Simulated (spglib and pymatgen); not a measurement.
Film: Mn(GaS2)2, I-4 (No. 82), a = b = 5.4527 Å, c = 10.2873 Å, α = β = γ = 90.00°.

Substrate: SrTiO3, Pm-3m (No. 221), a = b = c = 3.9127 Å, α = β = γ = 90.00°; face (110).

**Question.** Find a small coincidence cell for low-index faces of Mn(GaS2)2 on SrTiO3 (110), and its misfit.

**Answer.** Several could match; the one computed here: lattice matching after Zur and McGill, cells up to 250 Å², about 3 % in length and 1 % in angle, strain as put on the film; geometry alone, chemistry at the interface ignored.

```csv
film face,film meshes,substrate meshes,area (Å²),side 1 (Å),side 2 (Å),angle (°),strain 1 (%),strain 2 (%)
(001),5,7,151.6,5.53,27.39,90.0,+1.5,+0.5
(100),3,8,173.2,5.53,31.30,90.0,+1.5,+1.4
(110),none,–,–,–,–,–,–,–
(101),2,3,65.0,5.53,11.74,90.0,+1.5,+0.8
```

SrTiO3: Structure: Materials Project mp-5229, relaxed with DFT.

The structure is the DFT-relaxed one (GGA, GGA+U or r2SCAN) of Materials Project entry mp-20025. Worked out with spglib and pymatgen to 0.01 Å.
